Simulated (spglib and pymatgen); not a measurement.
Space group C2/m (No. 12); a = 10.623 Å, b = 3.262 Å, c = 8.150 Å, α = 90.00°, β = 124.17°, γ = 90.00°

```
atom  site  symmetry       x       y       z
----  ----  --------  ------  ------  ------
Zr      4i         m  0.0743  0.0000  0.8409
Zr      4i         m  0.3405  0.0000  0.4395
Cu      4i         m  0.1342  0.5000  0.1509
```

Question: What layers does a cut along (001) meet, and what is the surface unit cell?

Answer: Surface mesh 3.262 Å × 5.556 Å, angle 107.1°, area 17.33 Å². The stacking repeats (up to a lateral shift) every 6.743 Å. Layers (atoms within 0.1 Å grouped), per mesh:

```json
[
 {"layer": "1", "height (Å)": "0.03", "atoms": "Cu Zr", "gap to next (Å)": "1.92"},
 {"layer": "2", "height (Å)": "1.95", "atoms": "Zr", "gap to next (Å)": "0.82"},
 {"layer": "3", "height (Å)": "2.76", "atoms": "Zr", "gap to next (Å)": "1.92"},
 {"layer": "4", "height (Å)": "4.68", "atoms": "Zr Cu", "gap to next (Å)": "2.09"}
]
```

The structure is the DFT-relaxed one (GGA, GGA+U or r2SCAN) of Materials Project entry mp-1077372. (spglib and pymatgen; tolerance 0.01 Å.)
